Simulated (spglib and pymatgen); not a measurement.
Total pair distribution g(r) of the ideal crystal, all pairs weighted alike, broadened by a Gaussian of σ = 0.08 Å:

(r (Å), g(r)): (1.9, 0.00); (2.0, 0.03); (2.1, 0.42); (2.2, 1.21); (2.3, 0.74); (2.4, 0.13); (2.5, 0.75); (2.6, 3.88); (2.7, 4.54); (2.8, 1.54); (2.9, 0.80); (3.0, 0.41); (3.1, 0.78); (3.2, 1.71); (3.3, 1.55); (3.4, 0.60); (3.5, 0.43); (3.6, 0.69); (3.7, 0.95); (3.8, 0.65); (3.9, 0.56); (4.0, 0.75); (4.1, 0.25); (4.2, 0.05); (4.3, 0.34); (4.4, 1.00); (4.5, 1.91); (4.6, 2.20); (4.7, 1.26); (4.8, 0.89); (4.9, 1.11); (5.0, 1.06); (5.1, 0.38); (5.2, 0.61); (5.3, 1.69); (5.4, 1.59); (5.5, 0.88); (5.6, 1.27); (5.7, 1.40); (5.8, 1.20); (5.9, 0.90); (6.0, 0.39)

Question: Pick the candidate that matches the pair distribution.
A) Hf2Be17, R-3m, hexagonal axes (No. 166), a = b = 7.4742 Å, c = 10.8951 Å, α = β = 90.00°, γ = 120.00°
B) HfO2, Pbca (No. 61), a = 5.0377 Å, b = 9.9722 Å, c = 5.2024 Å, α = β = γ = 90.00°
C) Hf5Sn4, P6₃/mcm (No. 193), a = b = 8.7254 Å, c = 5.8692 Å, α = β = 90.00°, γ = 120.00°
D) HfBe, Cmcm (No. 63), a = 3.3028 Å, b = 10.0545 Å, c = 3.7293 Å, α = β = γ = 90.00°

Answer: D, HfBe, Cmcm (No. 63), a = 3.3028 Å, b = 10.0545 Å, c = 3.7293 Å, α = β = γ = 90.00°

Other candidates: Hf2Be17, DFT-relaxed, Materials Project mp-1105643; HfO2, DFT-relaxed, Materials Project mp-1858; Hf5Sn4, DFT-relaxed, Materials Project mp-510691.

Coordinates from mp-1018057 of the Materials Project (computed, not measured). (spglib and pymatgen; tolerance 0.01 Å.)
